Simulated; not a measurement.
The program is run on ZnGeO3 (R-3, 10 atoms in the cell), and the run fails. The aim is a self-consistent single point with DFT, PBEsol, plane waves, default PAW files made with PBE.

The input file:

Input for the program:
```yaml
# ZnGeO3
crystal:
  lattice:
    - [2.480785, 1.432282, 4.578138]
    - [-2.480785, 1.432282, 4.578138]
    - [0.000000, -2.864564, 4.578138]
  atoms:
    - { symbol: Zn, position_ang: [0.000000, -0.000000, 4.880799] }
    - { symbol: Zn, position_ang: [-0.000000, -0.000000, 8.853615] }
    - { symbol: O, position_ang: [-0.845327, -1.600819, 7.943893] }
    - { symbol: O, position_ang: [1.809013, 0.068334, 7.943893] }
    - { symbol: O, position_ang: [-0.963686, 1.532484, 7.943893] }
    - { symbol: O, position_ang: [0.845327, 1.600819, 5.790521] }
    - { symbol: O, position_ang: [-1.809013, -0.068334, 5.790521] }
    - { symbol: O, position_ang: [0.963686, -1.532484, 5.790521] }
    - { symbol: Ge, position_ang: [0.000000, -0.000000, 2.010718] }
    - { symbol: Ge, position_ang: [0.000000, 0.000000, 11.723696] }
basis:
  ecutwfc: 60
kpoints:
  mp_grid: { grid: [6, 6, 6] }
hamiltonian:
  xc: pbesol
  pseudopotentials: { kind: paw }
scf:
  occupations: { method: gaussian, width: 0.0147 Ry }
output:
  forces: true
  eigenvalues: true
  stress: true
```

Output, abridged:

```
SCF iter   1: F=—  HF=-17095.943752 eV  |F-HF|=—  |Δ(HF+E_count)|=         —  Δρ=2.15e0  dr2=2.65e3  ethr=1.77e-3  ⟨swp⟩=1.0  Hψ=4117  notcnv=0
all-band conjugate gradients solve this SCF's bands
preconditioner: auto → LDOS
SCF iter   2: F=—  HF=-15371.766794 eV  |F-HF|=—  |Δ(HF+E_count)|=    1.72e3  Δρ=2.69e-1  dr2=9.19e1  ethr=1.77e-3  ⟨swp⟩=10.2  Hψ=15662  notcnv=0  defer=114
   [... lines left out ...]
SCF iter   8: F=—  HF=-15313.514275 eV  |F-HF|=—  |Δ(HF+E_count)|=   2.54e-2  Δρ=5.15e-5  dr2=2.21e-6  ethr=1.49e-8  ⟨swp⟩=3.0  Hψ=4567  notcnv=0  defer=111
SCF iter   9: F=—  HF=-15313.514274 eV  |F-HF|=—  |Δ(HF+E_count)|=   3.36e-7  Δρ=1.57e-5  dr2=2.36e-7  ethr=2.51e-9  ⟨swp⟩=2.2  Hψ=2531  notcnv=0  defer=111
SCF iter  10: F=-15313.514274 eV  HF=-15313.514274 eV  |F-HF|=8.51e-9  |Δ(HF+E_count)|=   4.74e-8  Δρ=3.52e-6  dr2=1.37e-8  ethr=1.14e-10  ⟨swp⟩=12.8  Hψ=10105  notcnv=0
Error: refused after 10 iterations: one_centre_occupation = 4.76e0 (threshold 2.00e0); read on the Zn atom at site 1 (counted from 0), in its partial waves of l = 0. The loop had accepted its state. The figure is how many electrons the atom's PAW partial-wave expansion lays in one spin orbital inside its sphere. Of a state that the partial waves describe, at an atom whose sphere does not reach far into another's, it is at most what a level can hold: about one, and more with the corrected tetrahedra; the threshold leaves room over one. Most likely the run has filled a ghost state, a level that the dataset's projectors bind and the atom lacks (a dataset that is sound under one [...]
```

Task: What caused this, and what should be changed?

Result: The fault is this: a cutoff meant in Ry typed as a bare number, read as eV. A bare number is read in the key's own unit, and eV, Ry (13.6 eV) and Ha (27.2 eV) lie far apart, so the setting ends up far from the one that was meant. To fix it, convert the value to the unit that the key expects. The run ended without a result after 10 iterations.

The sound input it was made from differs as follows (other fixes are possible):
```diff
-basis:
-  ecutwfc: 60
```

With that input, the run converged in 8 iterations: free energy E − TS (on the zero of these files) -18434.6869 eV; top of the valence band (on the code's own zero) 9.19 eV; gap on the k-point mesh 2.28 eV; pressure 2.38 GPa; largest force (vector length) 1.119 eV/Å (DFT, PBEsol, plane waves, default PAW files made with PBE).

On the sound input: the starting cell was generated: these elements placed on a structure prototype, without a prior relaxation; it need not be a known phase or ordering of this composition. Forces in this geometry exceed 1 eV/Å. The program's pressure includes its estimate of the finite-basis (Pulay) stress. Without the estimate this run gives 1.46 GPa.
